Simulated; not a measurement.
SnHF₂Br, SMILES [F][SnH]([F])[Br].

Geometry: B3LYP-D3(BJ)/def2-SVP. The structure was generated by enumeration; whether it is a known compound was not checked. The def2 effective core potentials stand for the cores of Sn; spin–orbit coupling is left out.

Two levels are set side by side: PBE/def2-SVPD and PBE0/def2-SVPD. Energy differences of separate SCF runs at the same geometry; the states with an electron removed or added have multiplicity 2 and 2. Differences are taken from unrounded values.

```
quantity                            PBE0    PBE  PBE minus PBE0
---------------------------------  -----  -----  --------------
vertical ionisation energy (eV)    11.71  11.37           -0.34
vertical electron affinity (eV)     0.88   0.97            0.09
vertical singlet–triplet gap (eV)   4.99   4.60           -0.39
```
